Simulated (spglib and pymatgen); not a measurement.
Simulated powder pattern, Cu Kα, λ = 1.54184 Å (kinematic, ideal powder, no thermal factors, no anomalous dispersion; the 14 strongest lines at most, above 1 %, up to 2θ = 90°):

```
2θ (°)  I/Imax (%)
------  ----------
11.18           41
13.67           55
22.47           47
23.64           55
24.67           48
30.56           47
32.07           28
33.61           89
34.43          100
34.98           27
37.31           28
39.66           57
40.88           37
50.58           26
```

Which structure gives this pattern?
(A) TbCoC2, Amm2 (No. 38), a = 3.5906 Å, b = 4.4766 Å, c = 5.9772 Å, α = β = γ = 90.00°
(B) Tb4Mg3Co2, P2/m (No. 10), a = 7.5930 Å, b = 3.6089 Å, c = 8.3798 Å, α = γ = 90.00°, β = 109.17°
(C) TbMgGa, P-62m (No. 189), a = b = 7.2621 Å, c = 4.4290 Å, α = β = 90.00°, γ = 120.00°
(D) TbMgCo4, F-43m (No. 216), a = b = c = 7.0089 Å, α = β = γ = 90.00°

B, Tb4Mg3Co2, P2/m (No. 10), a = 7.5930 Å, b = 3.6089 Å, c = 8.3798 Å, α = γ = 90.00°, β = 109.17°

Other candidates: TbCoC2, DFT-relaxed, Materials Project mp-5106; TbMgCo4, DFT-relaxed, Materials Project mp-1070837; TbMgGa, DFT-relaxed, Materials Project mp-1205835.

Structure: Materials Project mp-569343, relaxed with DFT. Analysis: spglib and pymatgen, 0.01 Å.
